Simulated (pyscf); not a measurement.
`[NH2][Zr]([NH2])([NH2])[SH]` + `[NH3]` → `[NH2][Zr]([NH2])([NH2])[NH2]` + `[SH2]`, a four-centre exchange (singlet surface; S–Zr, H–N broken, N–Zr, H–S formed). Structures and frequencies: ωB97X-D3(BJ)/def2-SVP in PySCF. Energies in eV from the separated reactants.

Small-basis levels: PySCF, no dispersion term, spherical d functions. AM1 to PM7: differences of heats of formation from MOPAC, which are fitted to 298 K values and so differ in kind from electronic energies by zero-point and thermal terms. Cost: rough CPU time at the saddle relative to B3LYP/6-31G*+LANL2DZ, from one job on a shared machine.

```tsv
level	barrier	reaction energy	cost
MP2/6-31G*+LANL2DZ	0.36	+0.36	0.1
SVWN5/6-31G*+LANL2DZ	-0.19	+0.49	1.0
PBE/6-31G*+LANL2DZ	0.31	+0.50	1
B3LYP/6-31G*+LANL2DZ	0.53	+0.44	1
M06-2X/6-31G*+LANL2DZ	?	+0.49	2
PBE/def2-SVP	0.19	+0.46	2
B3LYP/def2-SVP	0.40	+0.41	1
PM6	0.87	+1.41	–
PM7	?	-1.36	–
ωB97M-D3(BJ)/def2-TZVP	?	+0.46	–
```

Q: Some entries are withheld; supply them.

A: 
- M06-2X/6-31G*+LANL2DZ, barrier: 0.28
- PM7, barrier: -0.10
- ωB97M-D3(BJ)/def2-TZVP, barrier: 0.45

Against the last row the barrier runs from -0.65 (SVWN5/6-31G*+LANL2DZ) to +0.41 eV (PM6). ωB97M-D3(BJ)/def2-TZVP has limits of its own. On the reactant side the descent ends in an adduct with a N–Zr contact (not fully relaxed), 0.89 eV under the separated species and 1.31 eV under the saddle at ωB97X-D3(BJ)/def2-TZVP. On the product side the descent ends in an adduct with a S–Zr contact, 0.37 eV under the separated species and 0.16 eV under the saddle at ωB97X-D3(BJ)/def2-TZVP. At ωB97M-D3(BJ) the saddle lies under the separated products, which points to a path from their complex (located at ωB97X-D3(BJ) alone), and parting the products costs more than the saddle. What is counted as formed (N–Zr) is already present as a longer contact in the reactant adduct; forming that adduct is a step of its own. What is counted as broken (S–Zr) persists as a longer contact in the product adduct; parting that adduct is a step of its own. One saddle was located; it need not be the lowest between these sides. In the def2 sets elements past Kr carry core potentials, without spin-orbit coupling.
